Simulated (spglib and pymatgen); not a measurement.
Simulated powder pattern, Co Kα, λ = 1.79026 Å (kinematic, ideal powder, no thermal factors, no anomalous dispersion; the 14 strongest lines at most, above 1 %, up to 2θ = 90°):

```
2θ (°)  I/Imax (%)
------  ----------
37.78           92
38.15           46
38.53          100
38.60           55
39.19           55
42.27           56
44.39           21
45.07           38
46.48           23
46.69           91
48.67           77
64.18           27
68.49           22
76.87           31
```

To which candidate does the pattern belong?
A) SmRh3C, Pm-3m (No. 221), a = b = c = 4.1847 Å, α = β = γ = 90.00°
B) SmBRh3, Pm-3m (No. 221), a = b = c = 4.2088 Å, α = β = γ = 90.00°
C) SmSnRh, P-62m (No. 189), a = b = 7.5011 Å, c = 4.0183 Å, α = β = 90.00°, γ = 120.00°
D) Sm2Ge2Rh, C2/m (No. 12), a = 10.6890 Å, b = 4.3450 Å, c = 10.5361 Å, α = γ = 90.00°, β = 117.55°

D, Sm2Ge2Rh, C2/m (No. 12), a = 10.6890 Å, b = 4.3450 Å, c = 10.5361 Å, α = γ = 90.00°, β = 117.55°

Other candidates: SmSnRh, DFT-relaxed, Materials Project mp-1080129; SmRh3C, DFT-relaxed, Materials Project mp-7167; SmBRh3, DFT-relaxed, Materials Project mp-4982.

Structure: Materials Project mp-1206581, relaxed with DFT. Analysis: spglib and pymatgen, 0.01 Å.
